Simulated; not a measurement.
# 2H-ScBr2 monolayer in a perpendicular field, part 2 of 2

Aim: how the 2H-ScBr2 monolayer screens a field along its normal, and what the field does to its bands. A positive field points along +c.

Plane-wave DFT, PBE-D3(BJ), built-in PAW.

So far. Step 2 (Relaxation): The lattice constant a goes from 3.737 to 3.644 Å.

## Step 3: Atoms held, field 0

A sawtooth potential applies the field, turning back in the middle of the vacuum. With the dipole correction the typed value is the field outside the slab. The induced dipole is small, so the SCF threshold is tight.

The cell differs from the one that the last finished run ended in (c 38.378 → 21.510 Å).

Input file input.yaml:

```yaml
crystal:
  lattice:
    - [3.6440743343, 0.0, 0.0]
    - [-1.8220371672, 3.1558609468, 0.0]
    - [0.0, 0.0, 21.5095315881]
  atoms:
    - { symbol: Br, position: [0.3333333333, 0.6666666667, 0.4184191535], spin: 0.01 }
    - { symbol: Sc, position: [0.0, 0.0, 0.5], spin: 0.54 }
    - { symbol: Br, position: [0.3333333333, 0.6666666667, 0.5815808465], spin: 0.01 }
magnetization:
  spin_polarized: true
kpoints:
  mp_grid: { grid: [12, 12, 1] }
  band_path:
    path: [[0, 0, 0], [0.5, 0, 0], [0.33333333, 0.33333333, 0], [0, 0, 0]]
    npoints: 16
hamiltonian:
  xc: pbe
  dispersion: d3bj
scf:
  occupations: { method: fermi_dirac, width: 0.02585 }
  convergence: { dr2_threshold: 1.0e-10 }
efield:
  axis: 3
  dipole_correction: true
  ramp_position: 0.97
  ramp_width: 0.06
  amplitude: 0
output:
  dos: { projected: true, e_range: [-6, 5] }
  write_potential: true
  write_density: true
  volumetric_format: npy
  elf: true
```

Command:

```console
$ dft run input.yaml --threads 2 --pin off --max-ram 3072MiB --backend cpu --events-out ev --progress --plain --runs-dir out
```

Numbers of over 12 decimals in the logs are rounded to 6 here.

Log:

```text
[...]
Crystal: 3 atoms, lattice volume = 247.364 Å³
Basis set: ecut = 420 eV, 4787 PW (Γ)
Bands: 17, of which v1, the nominal top of the filled ones, is band 13 counted from 1 (12 counted from 0)
Symmetry: 6 space group operations
k-points: 19 of 144 (time reversal used)
[...]
Starting moments: Σ|m| = 0.56 μB on 3 of 3 sites
[...]
SCF iter   1: F=—  HF=-7706.851354 eV  |F-HF|=—  |Δ(HF+E_count)|=         —  Δρ=6.41e-3 (↑6.26e-3 ↓6.41e-3)  dr2=8.42e-1  dr2_m=3.20e-2  M=0.324 μB ∫|m|=0.336 μB  β_m=0.71  ethr=3.10e-3  p=0.000 e·Å  D=6.68e-15 V/Å  ΔV_dip=-0.00 eV  dr2_dipole=2.12e-9  V_vac-E_F(+/−)=4.73/4.73 eV  ⟨swp⟩=9.3  Hψ=4474  notcnv=0
[...]
efield: sawtooth ramp at fractional position 0.9700 (set: `efield.ramp_position`, or a place that a band, a saddle search or an elastic batch's reference lends), width 0.0600; the density the first Hamiltonian is built on has a dipole p = 0.000 e·Å; the dipole correction subtracts the counter field D = 6.68e-15 V/Å, which shifts the + side's vacuum level by -0.00 eV against the − side's; the planar-averaged density in the ramp window peaks in size at 6.5e-8 e/Å³
[...]
SCF iter   2: F=—  HF=-7707.107824 eV  |F-HF|=—  |Δ(HF+E_count)|=   2.56e-1  Δρ=3.33e-3 (↑3.33e-3 ↓3.00e-3)  dr2=1.96e-1  dr2_m=1.84e-3  M=0.420 μB ∫|m|=0.428 μB  β_m=0.42  ethr=3.10e-3  p=0.000 e·Å  D=1.37e-5 V/Å  ΔV_dip=-0.00 eV  dr2_dipole=2.57e-9  V_vac-E_F(+/−)=4.16/4.16 eV  ⟨swp⟩=1.9  Hψ=1099  notcnv=0
density mixer auto → msr1: a metal under ldos (density of states about μ 0.81 of a free-electron gas's, 12 screened modes)
SCF iter   3: F=—  HF=-7707.431084 eV  |F-HF|=—  |Δ(HF+E_count)|=   3.23e-1  Δρ=2.59e-3 (↑1.79e-3 ↓2.59e-3)  dr2=1.99e-2  dr2_m=6.99e-3  M=0.554 μB ∫|m|=0.563 μB  β_m=0.71  ethr=7.83e-4  p=0.000 e·Å  D=2.10e-5 V/Å  ΔV_dip=-0.00 eV  dr2_dipole=7.13e-9  V_vac-E_F(+/−)=3.74/3.74 eV  ⟨swp⟩=2.0  Hψ=1064  notcnv=0
[...]
SCF iter  14: F=-7707.542781 eV  HF=-7707.542781 eV  |F-HF|=1.82e-12  |Δ(HF+E_count)|=  1.31e-10  Δρ=1.70e-8 (↑1.70e-8 ↓1.05e-8)  dr2=4.96e-13  dr2_m=3.50e-13  M=0.999 μB ∫|m|=1.038 μB  ethr=1.00e-12  p=-0.000 e·Å  D=-2.61e-8 V/Å  ΔV_dip=0.00 eV  dr2_dipole=1.22e-14  V_vac-E_F(+/−)=3.87/3.87 eV  ⟨swp⟩=1.1  Hψ=1530  notcnv=0
SCF 1 converged in 14 iterations: F = -7707.542781 eV  dr2 = 4.96e-13
[...]
NSCF: frozen V_eff on 49 k-points
efield: sawtooth ramp at fractional position 0.9700 (kept from the solve that this one continues, or follows in the run), width 0.0600; the density the first Hamiltonian is built on has a dipole p = -0.000 e·Å; the dipole correction subtracts the counter field D = -2.61e-8 V/Å, which shifts the + side's vacuum level by +0.00 eV against the − side's; the planar-averaged density in the ramp window peaks in size at 2.0e-7 e/Å³
SCF converged after 14 iterations
Magnetization: 0.9986 μB (12.9993 up, 12.0007 down)
Absolute magnetization: 1.0387 μB (∫|ρ↑−ρ↓|, with the PAW one-centre terms)
[...]
Per-site moments (μB) at R_I (Å): [(0.00639657, 1.130102), (0.548042, 1.130102), (0.00639658, 1.130102)]
Free energy (F): -7707.542781 eV
[...]
Internal energy: -7707.542589 eV  (E = F + TS)
E sigma→0 (E₀):  -7707.542685 eV
Entropy (-TS):   -0.000192 eV (-0.064 meV/atom)
Fermi energy:    -0.263567 eV
Dipole field:    D = 0.000000 V/Å  (p = 0.000000 e·Å, saw-weighted, corrected)
Work function:   Φ+ = 3.8693 eV   Φ− = 3.8693 eV
Levels:          The Fermi level and band energies are counted from a zero that moves with the ramp; work functions are not
[...]
--- Band table (eV; the first three rows and the last of 38) ---
  k-point 0 ↑: bands = [... 9 lower, -3.9497, -3.5876, -3.5876, -0.3455, 0.7346, 0.7346, 1.2097, 1.2097]
  k-point 1 ↑: bands = [... 9 lower, -3.9633, -3.7985, -3.6641, -0.3903, 0.7016, 0.7575, 1.1658, 1.2846]
  k-point 2 ↑: bands = [... 9 lower, -4.2469, -4.0031, -3.8588, -0.5551, 0.7111, 0.8391, 1.1638, 1.4681]
  k-point 18 ↓: bands = [... 9 lower, -5.5584, -5.3159, -4.2933, 0.6496, 1.7639, 1.9180, 2.3082, 2.4077]
```

It took 32 s on 2 threads of Arm Neoverse N1, shared host; peak memory 0.54 GiB; 63 s of CPU time.

Reading the cycles: dr2 is the Hartree energy of the density residual (eV), the measure of convergence; HF is the Harris–Foulkes estimate of the energy, which meets the free energy F at convergence.

This step gave:

- energy at zero smearing: -7707.5427 eV
- total moment: 0.9986 μB
- site moments: 0.006397, 0.5480, 0.006397 μB
- dipole along the normal: 1.47e-7 e·Å
- gap along the path: 0.1852 eV
- ionisation energy, upper face: 3.951 eV
- electron affinity, upper face: 3.766 eV
- gap, the smaller of path and mesh: 0.1852 eV

Running mean over a fixed 2.5 Å (it still follows the layers) of the planar mean; the ramp of the sawtooth is left out. The electron's electrostatic potential energy less the Fermi level by z:

z (Å), electron's electrostatic potential energy less the Fermi level (eV) and a bar from the least value:
```
      3.0       3.87 ##############################
      3.5       3.87 ##############################
      4.0       3.87 ##############################
      4.5       3.87 ##############################
      5.0       3.87 ##############################
      5.5       3.86 ##############################
      6.0       3.85 ##############################
      6.5       3.75 ##############################
      7.0       3.29 #############################
      7.5       1.36 ########################
      8.0      -1.60 #################
      8.5      -3.78 ############
      9.0      -5.40 ########
      9.5      -7.68 ##
     10.0      -8.55 
     10.5      -7.27 ###
     11.0      -7.25 ###
     11.5      -8.55 
     12.0      -7.72 ##
     12.5      -5.44 ########
     13.0      -3.81 ###########
     13.5      -1.65 #################
     14.0       1.31 ########################
     14.5       3.28 #############################
     15.0       3.75 ##############################
     15.5       3.84 ##############################
     16.0       3.86 ##############################
     16.5       3.87 ##############################
     17.0       3.87 ##############################
     17.5       3.87 ##############################
     18.0       3.87 ##############################
     18.5       3.87 ##############################
```

The density of states has structure finer than the step of the table below, so its rows give means over 0.2 eV, whole bins alone (the curve runs from -6 to 1.17 eV). Peaks (eV: height): total -5.67: 6.65, -5.48: 7.51, -4.02: 25.2, -0.57: 3.26, 0.45: 3.45, 0.97: 4.87; up -5.75: 3.54, -5.67: 3.84, -5.48: 5.81, -4.29: 4.29, -4.04: 6.82, -0.57: 3.26, 0.97: 4.87; down -5.86: 3.58, -5.39: 6.67, -4.02: 20.2, 0.45: 3.45.

Table of density of states by energy, zero at the Fermi level of the run, which the smearing sets inside the gap; means over each step; values in states/eV a cell:

| energy (eV) | total | up | down |
| --- | --- | --- | --- |
| -5.8 | 4.61 | 1.89 | 2.72 |
| -5.6 | 4.40 | 2.48 | 1.92 |
| -5.4 | 5.47 | 2.27 | 3.20 |
| -5.2 | 1.67 | 0.858 | 0.816 |
| -5.0 | 2.00 | 1.02 | 0.980 |
| -4.8 | 2.30 | 1.16 | 1.14 |
| -4.6 | 2.90 | 1.50 | 1.41 |
| -4.4 | 4.06 | 2.15 | 1.91 |
| -4.2 | 5.67 | 2.93 | 2.73 |
| -4.0 | 10.1 | 4.24 | 5.82 |
| -3.8 | 4.24 | 1.98 | 2.26 |
| -3.6 | 1.92 | 0.734 | 1.19 |
| -3.4 | 0.792 | 0.343 | 0.449 |
| -3.2 | 0.00427 | 0 | 0.00427 |
| -3.0 | 0 | 0 | 0 |
| -2.8 | 0 | 0 | 0 |
| -2.6 | 0 | 0 | 0 |
| -2.4 | 0 | 0 | 0 |
| -2.2 | 0 | 0 | 0 |
| -2.0 | 0 | 0 | 0 |
| -1.8 | 0 | 0 | 0 |
| -1.6 | 0 | 0 | 0 |
| -1.4 | 0 | 0 | 0 |
| -1.2 | 0 | 0 | 0 |
| -1.0 | 0.0294 | 0.0294 | 0 |
| -0.8 | 1.11 | 1.11 | 0 |
| -0.6 | 1.94 | 1.94 | 0 |
| -0.4 | 1.20 | 1.20 | 0 |
| -0.2 | 0.733 | 0.733 | 0 |
| 0.0 | 0.0408 | 0.0281 | 0.0126 |
| 0.2 | 1.09 | 0 | 1.09 |
| 0.4 | 1.99 | 0 | 1.99 |
| 0.6 | 1.37 | 0 | 1.37 |
| 0.8 | 0.621 | 0 | 0.621 |
| 1.0 | 2.04 | 2.04 | 0.00382 |

Projected DOS per atom over height of the atomic layer and energy from the Fermi level. Layers: Br Sc Br from below.

Ten even steps from '0' (0.00 states/eV) to '9' (3.05 states/eV), each cell a mean:
```
040
020
050
010
020
040
010
000
000
000
000
000
000
000
202
919
919
414
303
202
717
616
```
Columns: height of the atomic layer (Å) from 9 to 12.5; rows upwards: energy from the Fermi level (eV) from -5.96 to 1.15.

Projected DOS per atom, spin up over height of the atomic layer and energy from the Fermi level. Layers: Br Sc Br from below.

Ten even steps from '0' (0.00 states/eV) to '9' (1.69 states/eV), each cell a mean:
```
080
000
000
000
040
080
020
000
000
000
000
000
000
000
101
717
919
414
303
202
616
515
```
Columns: height of the atomic layer (Å) from 9 to 12.5; rows upwards: energy from the Fermi level (eV) from -5.96 to 1.15.

Projected DOS per atom, spin down over height of the atomic layer and energy from the Fermi level. Layers: Br Sc Br from below.

Ten even steps from '_' (0.00 states/eV) to '@' (1.71 states/eV), each cell a mean:
```
______
__++__
__@@__
__..__
______
______
______
______
______
______
______
______
______
______
::__::
@@..@@
##..##
==__==
::__::
--__--
**..**
**..**
```
Columns: height of the atomic layer (Å) from 9 to 12.5; rows upwards: energy from the Fermi level (eV) from -5.96 to 1.15.

Deep bands are left out, so band numbers here count from the lowest band kept and differ from the log's. Electronic bands along the path, in eV, zero at the Fermi level of the run, which the smearing sets inside the gap; # counts the bands kept:

| point | up #7 | up #8 | up #9 | up #10 | down #7 | down #8 | down #9 | down #10 |
| --- | --- | --- | --- | --- | --- | --- | --- | --- |
| Γ | -0.08 | 1.00 | 1.00 | 1.47 | 0.75 | 1.65 | 1.65 | 1.73 |
| halfway | -0.55 | 1.12 | 1.26 | 1.54 | 0.42 | 1.78 | 1.80 | 1.93 |
| M | -0.92 | 1.71 | 1.75 | 1.92 | 0.10 | 2.19 | 2.44 | 2.49 |
| halfway | -0.53 | 1.43 | 1.88 | 2.05 | 0.49 | 2.25 | 2.30 | 2.46 |
| K | -0.13 | 1.16 | 1.94 | 1.96 | 0.91 | 2.03 | 2.18 | 2.57 |
| halfway | -0.53 | 1.01 | 1.50 | 1.61 | 0.47 | 1.65 | 1.86 | 2.21 |
| Γ | -0.08 | 1.00 | 1.00 | 1.47 | 0.75 | 1.65 | 1.65 | 1.73 |

Spin density in the ca plane at fractional y = 0.667, with atoms of Br within 0.2 Å of it.

Ten even steps from '0' (-0.007 e/Å³) to '9' (0.074 e/Å³), each cell a mean:
```
00000000000000000000112488421100000000000000
00000000000000000001112599521110000000000000
00000000000000000000112478421100000000000000
00000000000000000000011344311000000000000000
00000000000000000110000122100001100000000000
00000000000000001110000011000001110000000000
00000000000000001111000000000001110000000000
00000000000000001110000011000001110000000000
00000000000000000110001122210001100000000000
00000000000000000000011355311100000000000000
```
Columns run along c (16.0 Å, from fractional 0.09 to 0.83 of the cell), rows up along a (3.6 Å). Atoms in or near the plane, at fractional coordinates: Br at (0.42, 0.33), Br at (0.58, 0.33).

ELF in the ca plane at fractional y = 0.667, with atoms of Br within 0.2 Å of it. It is the smooth field of the valence electrons, not physical close to the nuclei.

Ten even steps from '0' (0.00) to '9' (0.90), each cell a mean:
```
00000000000000000123331011012332100000000000
00000000000000000000110022000100000000000000
00000000000000001234441011014443210000000000
00000000000000024788986211268888742000000000
00000000000000247998898511589889974200000000
00000000000001368983269622696238986310000000
00000000000001368971039622694007986310000000
00000000000001358994379622697348986310000000
00000000000000147899998411489999974200000000
00000000000000014678885111158887642000000000
```
Columns run along c (16.0 Å, from fractional 0.09 to 0.83 of the cell), rows up along a (3.6 Å). Atoms in or near the plane, at fractional coordinates: Br at (0.42, 0.33), Br at (0.58, 0.33).

Electrostatic potential energy in the ca plane at fractional y = 0.667, with atoms of Br within 0.2 Å of it. With pseudopotentials it is smooth inside the atoms' cores, unlike the true potential.

Ten even steps from '0' (-67 eV) to '9' (4 eV), each cell a mean:
```
99999999999999999999999888899999999999999999
99999999999999999999999888899999999999999999
99999999999999999999999888899999999999999999
99999999999999999998889999998889999999999999
99999999999999999974358999986347999999999999
99999999999999999830017999971003899999999999
99999999999999999720006999960001799999999999
99999999999999999840027999972003899999999999
99999999999999999975468999987457999999999999
99999999999999999999899988999899999999999999
```
Columns run along c (16.0 Å, from fractional 0.09 to 0.83 of the cell; values clipped at the 3rd and 97th percentile), rows up along a (3.6 Å). Atoms in or near the plane, at fractional coordinates: Br at (0.42, 0.33), Br at (0.58, 0.33).

The gap is 0.19 eV, with the valence edge 3.95 eV and the conduction edge 3.77 eV under the upper vacuum level.

## Step 4: Single point, field 0.1 V/Å

Edit input.yaml of step 3 so:

```diff
@@ -27,5 +27,4 @@
   ramp_width: 0.06
-  amplitude: 0
+  amplitude: 0.1
 output:
-  dos: { projected: true, e_range: [-6, 5] }
   write_potential: true
@@ -33,2 +32 @@
   volumetric_format: npy
-  elf: true
```

Log:

```text
[...]
Crystal: 3 atoms, lattice volume = 247.364 Å³
Basis set: ecut = 420 eV, 4787 PW (Γ)
Bands: 17, of which v1, the nominal top of the filled ones, is band 13 counted from 1 (12 counted from 0)
Symmetry: 6 space group operations
k-points: 19 of 144 (time reversal used)
[...]
Starting moments: Σ|m| = 0.56 μB on 3 of 3 sites
[...]
k-point 0 ↑: bands = [... 9 lower, -3.9514, -3.5868, -3.5868, -0.3461, 0.7343, 0.7343, 1.2092, 1.2092]
  k-point 1 ↑: bands = [... 9 lower, -3.9653, -3.7979, -3.6630, -0.3908, 0.7010, 0.7571, 1.1651, 1.2842]
  k-point 2 ↑: bands = [... 9 lower, -4.2468, -4.0069, -3.8560, -0.5555, 0.7103, 0.8387, 1.1631, 1.4677]
  k-point 18 ↓: bands = [... 9 lower, -5.5594, -5.3154, -4.2932, 0.6491, 1.7635, 1.9175, 2.3075, 2.4074]
[key lines of the parts left out:]
SCF converged after 13 iterations
Magnetization: 0.9986 μB (12.9993 up, 12.0007 down)
Free energy (F): -7707.544401 eV
Fermi energy:    -0.264043 eV
Dipole field:    D = 0.023710 V/Å  (p = 0.032412 e·Å, saw-weighted, corrected)
```

Elapsed: 31 s, on 2 threads; peak memory 0.54 GiB; 61 s of CPU time.

The dipole is 0.0324 e·Å, and the gap 0.185 eV.

## Step 5: Atoms held, field -0.1 V/Å

Edit input.yaml of step 4 so:

```diff
@@ -27,3 +27,3 @@
   ramp_width: 0.06
-  amplitude: 0.1
+  amplitude: -0.1
 output:
```

Log:

```text
[...]
Crystal: 3 atoms, lattice volume = 247.364 Å³
Basis set: ecut = 420 eV, 4787 PW (Γ)
Bands: 17, of which v1, the nominal top of the filled ones, is band 13 counted from 1 (12 counted from 0)
Symmetry: 6 space group operations
k-points: 19 of 144 (time reversal used)
[...]
Starting moments: Σ|m| = 0.56 μB on 3 of 3 sites
[...]
k-point 0 ↑: bands = [... 9 lower, -3.9514, -3.5868, -3.5868, -0.3461, 0.7343, 0.7343, 1.2092, 1.2092]
  k-point 1 ↑: bands = [... 9 lower, -3.9653, -3.7979, -3.6630, -0.3908, 0.7010, 0.7571, 1.1651, 1.2842]
  k-point 2 ↑: bands = [... 9 lower, -4.2468, -4.0069, -3.8560, -0.5555, 0.7103, 0.8387, 1.1631, 1.4677]
  k-point 18 ↓: bands = [... 9 lower, -5.5594, -5.3154, -4.2932, 0.6491, 1.7635, 1.9175, 2.3075, 2.4074]
[key lines of the parts left out:]
SCF converged after 13 iterations
Magnetization: 0.9986 μB (12.9993 up, 12.0007 down)
Free energy (F): -7707.544401 eV
Fermi energy:    -0.264043 eV
Dipole field:    D = -0.023710 V/Å  (p = -0.032412 e·Å, saw-weighted, corrected)
```

The job ended after 31 s (2 threads; peak memory 0.54 GiB; 60 s of CPU time).

The dipole is -0.0324 e·Å, and the gap 0.185 eV.

## Step 6: Response, atoms held

This step: plane-wave DFT, PBE-D3(BJ), built-in PAW; response to a field along the normal, atoms held.

The dipoles give the slope, and the difference of two potentials shows where the field is screened.

Numbers from this step:

| Item | Value |
| --- | --- |
| equivalent conductor thickness p/(ε₀AE) | 5.100 Å |
| distance between the outer atoms | 3.510 Å |

Table of dipole of the cell by applied field:

| applied field (V/Å) | dipole of the cell (e·Å) |
| --- | --- |
| -0.1000 | -0.0324 |
| 0.0000 | 1.5e-7 |
| 0.1000 | 0.0324 |

The total moment stays at 0.999 μB for applied field from -0.1 to 0.1 V/Å.

Local field over the applied field, running mean. From the potentials at -0.1 and 0.1 V/Å; running mean over 2.5 Å. The local field over applied field by z:

z (Å), local field over applied field and a bar from the least value:
```
      4.5      0.999 ##############################
      5.0      0.997 ##############################
      5.5      0.991 ##############################
      6.0      0.974 #############################
      6.5      0.929 ############################
      7.0      0.831 ########################
      7.5      0.680 ###################
      8.0      0.506 #############
      8.5      0.335 #######
      9.0      0.209 ##
      9.5      0.152 
     10.0      0.148 
     10.5      0.156 
     11.0      0.156 
     11.5      0.149 
     12.0      0.151 
     12.5      0.207 ##
     13.0      0.332 ######
     13.5      0.503 #############
     14.0      0.676 ###################
     14.5      0.829 ########################
     15.0      0.928 ###########################
     15.5      0.974 #############################
     16.0      0.991 ##############################
     16.5      0.997 ##############################
     17.0      0.999 ##############################
```

Electrons, planar mean, per unit field. Induced electron density against z:

| z (Å) | induced electron density (e/Å³ per V/Å) |
| --- | --- |
| 4.5 | 4.0e-6 |
| 5.0 | 1.2e-5 |
| 5.5 | 3.6e-5 |
| 6.0 | 1.1e-4 |
| 6.5 | 3.3e-4 |
| 7.0 | 9.3e-4 |
| 7.5 | 0.00225 |
| 8.0 | 0.00362 |
| 8.5 | 0.00212 |
| 9.0 | 9.2e-4 |
| 9.5 | -9.7e-5 |
| 10.0 | -0.00154 |
| 10.5 | -1.6e-4 |
| 11.0 | 1.5e-4 |
| 11.5 | 0.00154 |
| 12.0 | 1.3e-4 |
| 12.5 | -9.1e-4 |
| 13.0 | -0.00207 |
| 13.5 | -0.00362 |
| 14.0 | -0.00229 |
| 14.5 | -9.4e-4 |
| 15.0 | -3.4e-4 |
| 15.5 | -1.1e-4 |
| 16.0 | -3.7e-5 |
| 16.5 | -1.2e-5 |
| 17.0 | -4.1e-6 |

By hand: between -0.1 and 0.1 V/Å the dipole changes by 0.06482 e·Å, a slope of 0.3241 e·Å²/V. A perfect conductor of thickness t has p = ε₀AEt, so t = 180.95 × 0.3241 / 11.500 = 5.10 Å (e/ε₀ = 180.95 V·Å, A in Å²).

The induced dipole is that of a conductor 5.10 Å thick.

## Step 7: Results

```
gap without field                          : 0.185 eV
ionisation energy, upper face              : 3.95 eV
electron affinity, upper face              : 3.77 eV
equivalent conductor thickness, atoms held : 5.10 Å
```

The induced dipole equals that of a perfect conductor 5.10 Å thick, while the outer atoms lie 3.51 Å apart; an out-of-plane ε follows only once a thickness t is chosen, by 1 − 1/ε = 5.10 Å / t. The gap stays within 0.01 eV of 0.19 eV over the fields run, up to 0.1 V/Å in size. Semilocal functionals give gaps that are too small, and excitons are not included. The magnetic order is the one reached from the typed start; other orders were not compared. Spin-orbit coupling is left out.

[Logs are printed without paths, hosts, clocks, repeated set-up lines and the standing remarks that a program may print on its own settings, such as how far it seeks lower states.]

[Hosts, paths, dates, database ids (printed as entryN), source tags and the programs' standing remarks are cut or masked in the printed files.]

[Maps of the electrostatic potential energy from the program leave out the sawtooth potential of an applied field or a dipole correction, so their vacuum need not be flat; planar profiles and work functions include it.]
